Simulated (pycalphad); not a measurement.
Source of the numbers: pycalphad with the COST 507 light-alloy database (1999); pressure 1 atm. These are 1990s assessments: newer ones move some temperatures and phases. Phase fractions are per mole of atoms.

Q: Give the equilibrium state of Sn-68Zr (at.%) at 1500 K.

A: SN3ZR5, fraction 0.686, with 62.5 Zr at.%; SNZR4, fraction 0.314, with 80.0 Zr at.%.

Q: Give the equilibrium state of Sn-68Zr (at.%) at 1775 K.

A: SN3ZR5, fraction 0.766, with 62.5 Zr at.%; BCC_A2, fraction 0.234, with 86.0 Zr at.%.

Database names, with the compositions (at.%) that they take in these runs: SN3ZR5: Zr 62 Sn 37; SNZR4: Zr 80 Sn 20. BCC_A2 is bcc.
